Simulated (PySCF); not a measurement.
Gas-phase reaction: GaBr₃ ⇌ GaBr + Br₂

Energies from PySCF, thermal terms from the rigid-rotor harmonic-oscillator model, ideal gas at 1 bar. † marks an energy on the PBE0/def2-TZVP geometry and frequencies; other levels use their own. All species are closed-shell singlets. B3LYP is the form with VWN-RPA correlation. Br, Ga: all electrons, no relativistic terms.

LDA/def2-TZVP† gives ΔH°(298 K) = 330 kJ.

**Question.** What do B3LYP/def2-TZVP†, PBE0/def2-TZVP, BLYP/def2-TZVP† give?

**Answer.** B3LYP/def2-TZVP†: 281 kJ; PBE0/def2-TZVP: 319 kJ; BLYP/def2-TZVP†: 252 kJ. For scale, ΔH°(298 K) is 330 kJ at this level, 317 kJ at ωB97M-V/def2-TZVP†, and runs from 238 to 380 kJ over the 20 levels computed.
